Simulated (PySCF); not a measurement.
Precursor series Nb Cl-OH. Isolated molecules, 0 K electronic values unless said otherwise. One relaxed conformer stands for each flexible species; it need not be the lowest.

The LUMO from two functionals at the same geometries (BP86-D3(BJ)/def2-SVP), both in PySCF: PBE-D3(BJ)/def2-TZVP and TPSSh-D3(BJ)/def2-TZVP. 

| species | PBE-D3(BJ)/def2-TZVP (eV) | TPSSh-D3(BJ)/def2-TZVP (eV) |
|---|---|---|
| 0 of 5 Cl replaced by OH | -5.03 | -4.82 |
| 2 of 5 Cl replaced by OH ([Nb(Cl)3(OH)2]) | -3.46 | -3.20 |
| 3 of 5 Cl replaced by OH | -3.21 | -2.89 |
| 4 of 5 Cl replaced by OH ([Nb(Cl)(OH)4]) | -3.25 | -2.91 |
| 5 of 5 Cl replaced by OH ([Nb(OH)5]) | -2.52 | -2.15 |

Over these rows, drawn at random from the members with no instability flagged (it was tested for open shells, ions and some series alone), PBE minus TPSSh-D3(BJ): mean -0.30 eV, from -0.37 eV to -0.21 eV.
